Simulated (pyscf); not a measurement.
Structures and frequencies: ωB97X-D3(BJ)/def2-SVP in PySCF. MP2 and CC: frozen core, UHF for open shells. ΔMP2 is the change of the MP2 total energy from the triple- to the quadruple-zeta basis.

**Question.** What is the homolytic dissociation enthalpy (298 K, CCSD(T)/def2-TZVPP + ΔMP2(QZVPP)) of the O–Ti bond of HO–TiH(Cl)–Cl (SMILES [OH][TiH]([Cl])[Cl]), to OH• + [Cl–TiH–Cl]•?

**Answer.** O–Ti to OH• + [Cl–TiH–Cl]•: 110.1 kcal/mol. The radicals are drawn with the spin at the cut bond; how far it spreads was not checked. The CCSD(T) − MP2 part came from the unnamed code, without density fitting, on the same reference. The frozen core leaves the outer d or s,p core shells of the metals and heavy elements correlated in the MP2 and CC values, and def2-TZVPP describes them poorly, which can shift differences by a few kcal/mol. Left out: the spin-orbit lowering of OH. Open-shell species with a d-block atom are single-reference here; other states, and whether the spin sits on metal or ligand, were not checked.
